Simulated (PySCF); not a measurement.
Gas-phase reaction: 2 CH₂F + C₃H₇ (n-propyl) → 2 CHF + 3 CH₃

Computed with PySCF and rigid-rotor harmonic-oscillator thermochemistry at 1 bar. † marks an energy on the PBE0/def2-TZVP geometry and frequencies. MP2 and CCSD(T) freeze the core. Open shells (unrestricted): CH₂F (multiplicity 2), C₃H₇ (n-propyl) (multiplicity 2), CH₃ (multiplicity 2); the rest are closed-shell singlets. No R ln 2 is added for the mirror-image form of C₃H₇ (n-propyl). CH₂F, CHF: computed as isolated molecules; such fragments, hydroxides, amides, oligomers or adducts are transient or little studied in the gas. MP2 isn't extrapolated to the basis-set limit; its ΔH°(298 K) is 739.8 kJ in def2-SVP and 729.8 kJ in def2-TZVPP. CCSD(T) isn't extrapolated to the basis-set limit. The harmonic model lacks anharmonicity and excited electronic states, which grow with temperature; levels with a mode under 35 cm⁻¹ are left out. Internal rotation in C₃H₇ (n-propyl) is treated as a harmonic vibration of one conformer, which makes the entropy rough.

ΔH° and ΔS° at 298 K: CCSD(T)/def2-SVP† 689 kJ, 270 J/K; M06-2X/def2-TZVP† 713 kJ, 270 J/K; MP2/def2-SVP† 740 kJ, 270 J/K; ωB97M-V/def2-TZVP† 693 kJ, 270 J/K; ωB97X-V/def2-TZVP† 714 kJ, 270 J/K.

Question: With the heat capacities included, give log10 K (1 bar) at 600, 800, 1000, 1400, 1800 K from CCSD(T)/def2-SVP†, M06-2X/def2-TZVP†, MP2/def2-SVP†, ωB97M-V/def2-TZVP†, ωB97X-V/def2-TZVP†.

Answer: 
| T (K) | CCSD(T)/def2-SVP† | M06-2X/def2-TZVP† | MP2/def2-SVP† | ωB97M-V/def2-TZVP† | ωB97X-V/def2-TZVP† |
|---|---|---|---|---|---|
| 600 | -45.7 | -47.7 | -50.1 | -46.0 | -47.9 |
| 800 | -30.6 | -32.1 | -33.9 | -30.9 | -32.3 |
| 1000 | -21.6 | -22.8 | -24.3 | -21.8 | -22.9 |
| 1400 | -11.4 | -12.3 | -13.3 | -11.5 | -12.3 |
| 1800 | -5.8 | -6.5 | -7.3 | -5.9 | -6.5 |
